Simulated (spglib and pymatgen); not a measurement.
K₃Cu₃P₂ in R-3m

Space group R-3m, hexagonal axes (No. 166); a = b = 5.6581 Å, c = 19.9861 Å, α = β = 90.00°, γ = 120.00°

```json
[
 {"atom": "K", "site": "6c", "symmetry": "3m", "x": "0.0000", "y": "0.0000", "z": "0.0919"},
 {"atom": "K", "site": "3b", "symmetry": "-3m", "x": "0.0000", "y": "0.0000", "z": "0.5000"},
 {"atom": "Cu", "site": "9e", "symmetry": ".2/m", "x": "0.0000", "y": "0.5000", "z": "0.0000"},
 {"atom": "P", "site": "6c", "symmetry": "3m", "x": "0.0000", "y": "0.0000", "z": "0.2570"}
]
```

Problem. Do the factor-group analysis of the Γ-point phonons.

Solution. Point group -3m, 8 atoms in the primitive cell, 24 modes. Γ = 2A1g + 2Eg + A1u + 5A2u + 6Eu. Acoustic: A2u + Eu. IR active: 4A2u + 5Eu. Raman active: 2A1g + 2Eg. Silent: A1u. (Labels as in phonopy's character tables, standard setting.)

Problem. State what symmetry allows for the dielectric, piezoelectric and elastic tensors.

Solution. 
```
Property                                                                                               Value
------------------------  ----------------------------------------------------------------------------------
Point group                                                                                              -3m
Centre of inversion                                                                                      yes
Chiral (Sohncke) group                                                                                    no
Spontaneous polarisation                                                                           forbidden
Dielectric tensor                                                      2 independent; non-zero ε11, ε22, ε33
Piezoelectric tensor                                                                                all zero
Elastic tensor            6 independent; non-zero C11, C12, C13, C14, C22, C23, C24, C33, C44, C55, C56, C66
```

(Cartesian frame: a along x, b in the xy plane; Voigt indices.)

Structure: Materials Project mp-7439, relaxed with DFT. Worked out with spglib and pymatgen to 0.01 Å.
